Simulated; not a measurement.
Input for the program: R-B3LYP/def2-TZVPPD on C2H4 (SMILES C=C) with ghost functions. Files ending in .json are basis or fitting sets from the Basis Set Exchange.

Input for the program:
```yaml
crystal:
  periodic: [false, false, false]
  atoms:
    - {symbol: C, position_ang: [0.35986761, 0.44810648, 0.16431055]}
    - {symbol: C, position_ang: [-0.46916370, -0.58047443, 0.06531643]}
    - {symbol: H, position_ang: [1.38235155, 0.32356084, 0.49942147]}
    - {symbol: H, position_ang: [0.04899682, 1.45623406, -0.08190693]}
    - {symbol: H, position_ang: [-1.49319873, -0.45764688, -0.26606901]}
    - {symbol: H, position_ang: [-0.15749477, -1.58745229, 0.31511058]}
basis:
  gaussian:
    orbitals: def2-TZVPPD.json
    ghost_atoms:
      - {symbol: As, position_ang: [0.09568188, -0.39598241, 3.74955954]}
      - {symbol: H, position_ang: [-1.27863552, -0.89973587, 3.32709142]}
      - {symbol: H, position_ang: [-0.29350576, 1.05435921, 3.49324156]}
      - {symbol: H, position_ang: [-0.31801190, -0.31199632, 5.21815856]}
hamiltonian:
  xc: {name: B3LYP}
scf: {lower_state_search: off}
```

The log:

```
WARN dft: RAYON_NUM_THREADS=1 ignored (pool sized by the plan → 1); use --threads N
Functional definition: B3LYP
these checks for a lower state are left out or cut short: stability, starts, cluster_reference, orbital_swaps, neighbouring_geometries, increment
integrals: 0.15 GiB planned
1139 factors; their error is unknown
mean field: 1.28 GiB planned
mean field evaluation 1: about -2133.5708 eV, gradient 5.0e1 eV
mean field evaluation 2: about -2130.5606 eV, gradient 5.8e1 eV
mean field evaluation 4: about -2139.5228 eV, gradient 3.8e-1 eV
mean field evaluation 8: about -2139.5108 eV, gradient 4.1e-3 eV
mean field -2139.51079327 eV, -78.6255714402 hartree, gradient 1.0e-6 eV, S^2 0.000000; 0 other end points of the search recorded, 0 dependent functions left out
reference -2139.51101856 eV, -78.6255797194 hartree; 8, 8 occupied and 239, 239 virtual orbitals, 1139 factors
Total energy: -2139.51101856 eV, -78.6255797194 hartree
Checks for a lower state left out: stability, starts, cluster_reference, orbital_swaps, neighbouring_geometries, increment
```

The calculation finished and met its thresholds.

Cost: roughly 2.0 core-seconds.
